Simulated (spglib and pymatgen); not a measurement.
Ce$_{4}$Ni$_{3}$Bi$_{8}$: a form to analyse

Ce4Ni3Bi8: tetragonal, a = 4.5633 Å, b = 4.5633 Å, c = 19.3996 Å, α = 90.00°, β = 90.00°, γ = 90.00°.

Task: Compute d for (012) and (110) and their interplanar angle.

Result: d(012) = 4.129 Å, d(110) = 3.227 Å, angle between normals 50.2°; both lie in the zone [-2 2 -1].

Task: Give the spacings of the planes (-1 1 0) and (1 -2 3) and the angle between them.

Result: d(-1 1 0) = 3.227 Å, d(1 -2 3) = 1.946 Å, angle between normals 154.8°; both lie in the zone [331].

Task: Compute d for (320) and (130) and their interplanar angle.

Result: d(320) = 1.266 Å, d(130) = 1.443 Å, angle between normals 37.9°; both lie in the zone [001].

The structure is the DFT-relaxed one (GGA, GGA+U or r2SCAN) of Materials Project entry mp-1227331. By spglib and pymatgen, symprec 0.01 Å.
